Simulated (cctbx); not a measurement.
**Accept or mend?**

Cell a = 12.7730 Å, b = 3.7700 Å, c = 20.3700 Å, α = 90.00°, β = 99.83°, γ = 90.00°; space group C2/m (no. 12).

The data are simulated with cctbx, not measured: Mo Kα, λ = 0.71073 Å, to d = 0.75 Å, 95 % of the full sphere, strongest reflection 5000 counts, noise from counting, a 2 % proportional error and a noise floor of 2 counts (s.d.); no absorption.

An anisotropic refinement with weights 1/σ² prints:

```text
Rint 0.051, 1365 unique reflections to 0.75 A
cycle     R1     wR2    GooF  max shift (A)
   1  0.1381  0.2724   4.604   0.00641
   2  0.0771  0.1712   2.893   0.00005
final R1 0.0771 wR2 0.1712 GooF 2.893  parameters 68  data/parameter 20.1
atom        x        y        z      Ueq    occ   su(xyz)  su(Uiso or U11)
Ni1    0.00344  0.00000  0.66392   0.0063  1.000  0.00015  0.0009
Ca1    0.06427  0.00000  0.87572  -0.0112  1.000  0.00016  0.0008  NPD
Ni2    0.25161  0.00000  0.59112   0.0098  1.000  0.00017  0.0010
Ni3    0.34935  0.00000  0.95250   0.0077  1.000  0.00016  0.0009
Ni4    0.00000  0.50000  0.50000   0.0096  1.000  0.00000  0.0013
S1     0.87741  0.00000  0.54365   0.0084  1.000  0.00030  0.0016
S2     0.11699  0.50000  0.61586   0.0089  1.000  0.00030  0.0017
S3     0.89314  0.50000  0.69670   0.0054  1.000  0.00028  0.0014
S4     0.93629  0.50000  0.84743   0.0091  1.000  0.00031  0.0017
S5     0.20418  0.50000  0.92925   0.0114  1.000  0.00030  0.0016
S6     0.11827  0.00000  0.76744   0.0073  1.000  0.00029  0.0015
S7     0.00000  0.00000  0.00000   0.0074  1.000  0.00000  0.0023
difference map: max 8.65 min -1.66 rms 0.56
Q1    0.0659  0.0000  0.8683    4    8.70  0.16 A from Ca1
Q2    0.0811  0.0000  0.0653    4    1.57  1.54 A from S7
Q3    0.1266  0.0000  0.4169    4    1.28  0.81 A from S1
Q4    0.1638  0.0000  0.5300    4    1.18  1.50 A from S1
Q5    0.0408  0.5000  0.5486    4    1.16  1.04 A from Ni4
Q6    0.1786  0.0000  0.0574    4    1.15  1.47 A from S5
```

**Question.** Can this result stand? If not, what is the likely fault?

Mend it. The fault: wrong element: Ca1 is Ni. Against the right model at the same level, R1 goes from 0.0258 to 0.0771 and GooF from 0.91 to 2.89, U of Ca1 shrinks from 0.0049 to -0.0112 Å², the top difference peak, 8.7 e/Å³, lies on Ca1 and Ca1 goes non-positive-definite. Ca1 has 8 electrons too few and its U shrinks to make up, as expected.

The compound is Ni9S13. The right model at the same level gives:

```text
Rint 0.051, 1365 unique reflections to 0.75 A
cycle     R1     wR2    GooF  max shift (A)
   1  0.0312  0.0652   1.101   0.00159
   2  0.0258  0.0539   0.911   0.00000
final R1 0.0258 wR2 0.0539 GooF 0.911  parameters 68  data/parameter 20.1
atom        x        y        z      Ueq    occ   su(xyz)  su(Uiso or U11)
Ni1    0.00345  0.00000  0.66396   0.0038  1.000  0.00005  0.0003
Ni2    0.06424  0.00000  0.87571   0.0049  1.000  0.00005  0.0003
Ni3    0.25160  0.00000  0.59116   0.0073  1.000  0.00005  0.0003
Ni4    0.34920  0.00000  0.95251   0.0055  1.000  0.00005  0.0003
Ni5    0.00000  0.50000  0.50000   0.0071  1.000  0.00000  0.0004
S1     0.87732  0.00000  0.54355   0.0062  1.000  0.00009  0.0005
S2     0.11667  0.50000  0.61595   0.0073  1.000  0.00010  0.0006
S3     0.89351  0.50000  0.69669   0.0035  1.000  0.00009  0.0005
S4     0.93643  0.50000  0.84763   0.0065  1.000  0.00009  0.0005
S5     0.20415  0.50000  0.92927   0.0103  1.000  0.00010  0.0005
S6     0.11824  0.00000  0.76721   0.0051  1.000  0.00009  0.0005
S7     0.00000  0.00000  0.00000   0.0051  1.000  0.00000  0.0007
difference map: max 0.88 min -0.98 rms 0.21
Q1    0.0161  0.0000  0.4474    4    0.89  1.34 A from S1
Q2    0.1548  0.5000  0.2309    4    0.82  1.69 A from S3
Q3    0.1850  0.5000  0.4794    4    0.82  1.77 A from Ni3
Q4    0.1126  0.5000  0.4233    4    0.79  1.81 A from Ni3
Q5    0.1415  0.0000  0.6012    4    0.79  1.46 A from Ni3
Q6    0.2339  0.5000  0.7377    4    0.78  2.53 A from S6
```

This is a model crystal, built by substitution and not relaxed, with assumed displacement parameters.

What the underlying runs cost (cctbx, Ni9S13), all on 1 thread of Arm Neoverse V2, shared host:

| run | wall time |
| --- | --- |
| refinement | 0.37 s |
| refinement (altered settings) | 0.39 s |

[Middle refinement cycles are left out of these outputs.]

[Logs are printed without paths, hosts, clocks, repeated set-up lines and the standing remarks that a program may print on its own settings, such as how far it seeks lower states.]
